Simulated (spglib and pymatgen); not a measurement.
Space group P6₃/mmc (No. 194); a = 4.841 Å, b = 4.841 Å, c = 15.684 Å, α = 90.00°, β = 90.00°, γ = 120.00°

| atom | site | symmetry | x | y | z |
|---|---|---|---|---|---|
| Ti | 4f | 3m. | 0.6667 | 0.3333 | 0.1565 |
| Ti | 4e | 3m. | 0.0000 | 0.0000 | 0.0949 |
| Cr | 6g | .2/m. | 0.5000 | 0.5000 | 0.5000 |
| Cr | 6h | mm2 | 0.1636 | 0.3272 | 0.2500 |
| Cr | 4f | 3m. | 0.3333 | 0.6667 | 0.1235 |

In the conventional cell, repeated periodically, the Ti atom at (0.6667, 0.3333, 0.1565) of the first cell is removed; no atom relaxes.

Q: What space group results, and how do the sites split?

A: Trigonal, point group 3m (order 6, from 24), Pearson symbol hP23. (No energy is implied.) Sites in one of the equivalent settings:

Space group P3m1 (No. 156); a = 4.8410 Å, b = 4.8410 Å, c = 15.6838 Å, α = 90.00°, β = 90.00°, γ = 120.00°

```
atom  site  symmetry       x       y       z
----  ----  --------  ------  ------  ------
Ti      1b       3m.  0.3333  0.6667  0.8435
Ti      1c       3m.  0.6667  0.3333  0.3435
Ti      1b       3m.  0.3333  0.6667  0.6565
Ti      1a       3m.  0.0000  0.0000  0.0949
Ti      1a       3m.  0.0000  0.0000  0.9051
Ti      1a       3m.  0.0000  0.0000  0.5949
Ti      1a       3m.  0.0000  0.0000  0.4051
Cr      3d       .m.  0.5000  0.5000  0.5000
Cr      3d       .m.  0.0000  0.5000  0.0000
Cr      3d       .m.  0.3272  0.1636  0.7500
Cr      3d       .m.  0.1636  0.3272  0.2500
Cr      1c       3m.  0.6667  0.3333  0.6235
Cr      1b       3m.  0.3333  0.6667  0.3765
Cr      1b       3m.  0.3333  0.6667  0.1235
Cr      1c       3m.  0.6667  0.3333  0.8765
```

Structure: Materials Project mp-568636, relaxed with DFT. (spglib and pymatgen; tolerance 0.01 Å.)
